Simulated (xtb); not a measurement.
xtb input (GFN1-xTB):

```bash
xtb mol.xyz --gfn 1 --sp --chrg 0 --uhf 0
```
mol.xyz:
```
3

Be    -1.08798681    -0.64175935     0.00467535
Be     1.09965026    -0.62090850     0.02888198
Be    -0.01166345     1.26266785    -0.03355733
```

Output:

```
           -------------------------------------------------
          |                Calculation Setup                |
           -------------------------------------------------

           -------------------------------------------------
          |                 G F N 1 - x T B                 |
           -------------------------------------------------

        Reference                      10.1021/acs.jctc.7b00118
      * Hamiltonian:
        H0-scaling (s, p, d)           1.850000    2.250000    2.000000
        zeta-weighting                 0.000000
      * Dispersion:
        s8                             2.400000
        a1                             0.630000
        a2                             5.000000
        s9                             0.000000
      * Repulsion:
        kExp                           1.500000
        rExp                           1.000000
      * Coulomb:
        alpha                          2.000000
        third order                    atomic
        anisotropic                    false
      * Halogen bond correction:
        rad-scale                      1.300000
        damping                        0.440000

          ...................................................
          :                      SETUP                      :
          :.................................................:
          :  # basis functions                  12          :
          :  # atomic orbitals                  12          :
          :  # shells                            6          :
          :  # electrons                         6          :
          :  # halogen bonds                     0          :
          :  max. iterations                   250          :
          :  Hamiltonian                  GFN1-xTB          :
          :  restarted?                      false          :
          :  GBSA solvation                  false          :
          :  PC potential                    false          :
          :  electronic temp.          300.0000000     K    :
          :  accuracy                    1.0000000          :
          :  -> integral cutoff          0.2500000E+02      :
          :  -> integral neglect         0.1000000E-07      :
          :  -> SCF convergence          0.1000000E-05 Eh   :
          :  -> wf. convergence          0.2000000E-04 e    :
          :  Broyden damping             0.4000000          :
          :  net charge                          0          :
          :  unpaired electrons                  0          :
          ...................................................

 iter      E             dE          RMSdq      gap      omega  full diag
   1     -2.1408523 -0.214085E+01  0.113E+01    0.94       0.0  T
   2     -2.1408591 -0.687103E-05  0.673E+00    0.95       1.0  T
   3     -2.1408629 -0.379805E-05  0.599E-04    0.96      96.3  T
   4     -2.1408629 -0.310862E-13  0.112E-08    0.96  100000.0  T
   5     -2.1408629 -0.888178E-15  0.159E-09    0.96  100000.0  T

   *** convergence criteria satisfied after 5 iterations ***

         #    Occupation            Energy/Eh            Energy/eV
      -------------------------------------------------------------
         1        2.0000           -0.4066900             -11.0666
         2        2.0000           -0.3047997              -8.2940
         3        2.0000           -0.3047997              -8.2940 (HOMO)
         4                         -0.2696927              -7.3387 (LUMO)
         5                         -0.2456956              -6.6857
         6                         -0.2065651              -5.6209
         7                         -0.2065651              -5.6209
         8                         -0.1267895              -3.4501
       ...                                ...                  ...
        12                          0.7313533              19.9011
      -------------------------------------------------------------
                  HL-Gap            0.0351070 Eh            0.9553 eV
             Fermi-level           -0.2869169 Eh           -7.8074 eV

 SCC (total)                   0 d,  0 h,  0 min,  0.003 sec
 SCC setup                      ...        0 min,  0.000 sec (  4.291%)
 Dispersion                     ...        0 min,  0.000 sec (  1.492%)
 classical contributions        ...        0 min,  0.000 sec (  1.008%)
 integral evaluation            ...        0 min,  0.001 sec ( 23.532%)
 iterations                     ...        0 min,  0.001 sec ( 36.113%)
 molecular gradient             ...        0 min,  0.001 sec ( 27.271%)
 printout                       ...        0 min,  0.000 sec (  5.714%)

         :::::::::::::::::::::::::::::::::::::::::::::::::::::
         ::                     SUMMARY                     ::
         :::::::::::::::::::::::::::::::::::::::::::::::::::::
         :: total energy              -2.133162226511 Eh    ::
         :: gradient norm              0.028326341272 Eh/a0 ::
         :: HOMO-LUMO gap              0.955310322875 eV    ::
         ::.................................................::
         :: SCC energy                -2.140862927421 Eh    ::
         :: -> electrostatic           0.001606571945 Eh    ::
         :: repulsion energy           0.008352791441 Eh    ::
         :: dispersion energy         -0.000652090531 Eh    ::
         :: halogen bond corr.         0.000000000000 Eh    ::
         :: add. restraining           0.000000000000 Eh    ::
         :: total charge               0.000000000747 e     ::
         :::::::::::::::::::::::::::::::::::::::::::::::::::::

           -------------------------------------------------
          |                Property Printout                |
           -------------------------------------------------

    * Orbital Energies and Occupations

         #    Occupation            Energy/Eh            Energy/eV
      -------------------------------------------------------------
         1        2.0000           -0.4066900             -11.0666
         2        2.0000           -0.3047997              -8.2940
         3        2.0000           -0.3047997              -8.2940 (HOMO)
         4                         -0.2696927              -7.3387 (LUMO)
         5                         -0.2456956              -6.6857
         6                         -0.2065651              -5.6209
         7                         -0.2065651              -5.6209
         8                         -0.1267895              -3.4501
         9                         -0.1267895              -3.4501
        10                          0.0415497               1.1306
        11                          0.7313533              19.9011
        12                          0.7313533              19.9011
      -------------------------------------------------------------
                  HL-Gap            0.0351070 Eh            0.9553 eV
             Fermi-level           -0.2869169 Eh           -7.8074 eV

  Mulliken/CM5 charges         n(s)   n(p)   n(d)
     1Be   -0.00000 -0.00000   1.208  0.792  0.000
     2Be    0.00000  0.00000   1.208  0.792  0.000
     3Be    0.00000  0.00000   1.208  0.792  0.000

Wiberg/Mayer (AO) data.
largest (>0.10) Wiberg bond orders for each atom

 ---------------------------------------------------------------------------
     #   Z sym  total        # sym  WBO       # sym  WBO       # sym  WBO
 ---------------------------------------------------------------------------
     1   4 Be   2.130 --     2 Be   1.065     3 Be   1.065
     2   4 Be   2.130 --     1 Be   1.065     3 Be   1.065
     3   4 Be   2.130 --     1 Be   1.065     2 Be   1.065
 ---------------------------------------------------------------------------

Topologies differ in total number of bonds
Note: The following floating-point exceptions are signalling: IEEE_DENORMAL
normal termination of xtb
Writing topology from bond orders to xtbtopo.mol

 dipole moment from electron density (au)
     X       Y       Z
   0.0000   0.0000  -0.0000  total (Debye):    0.000

           -------------------------------------------------
          | TOTAL ENERGY               -2.133162226511 Eh   |
          | GRADIENT NORM               0.028326341272 Eh/α |
          | HOMO-LUMO GAP               0.955310322875 eV   |
           -------------------------------------------------

------------------------------------------------------------------------
------------------------------------------------------------------------
 total:
 SCF:
```
